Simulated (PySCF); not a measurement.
Br3Si, SMILES Br[Si](Br)Br, multiplicity 2. The structure is a stationary point at PBE-D3(BJ)/def2-SVP. The isomer is the one that the SMILES or the coordinates give; other isomers of the formula were not compared.

Level of theory: PBE-D3(BJ)/def2-SVP in PySCF 2.14.0.

Harmonic wavenumbers (cm⁻¹): 94, 94, 148, 328, 452, 452. Rotational constants (GHz): 0.9117, 0.9117, 0.4673; symmetry number 3.

**Question.** Work out the zero-point energy and the ideal-gas rigid-rotor harmonic-oscillator thermochemistry at 298.15 K and 1 atm.

**Answer.** ZPE = ½ Σ hcν = ½ × 1567 cm⁻¹ = 9.37 kJ/mol. H − E(el) = 27.30 kJ/mol. Entropy in J/(mol K): translation 178.47, rotation 120.96, vibration 53.21, spin 5.76, total 358.40. G − E(el) = -79.56 kJ/mol. Cp = 75.71 J/(mol K). Modes under 150 cm⁻¹ make the vibrational entropy uncertain.
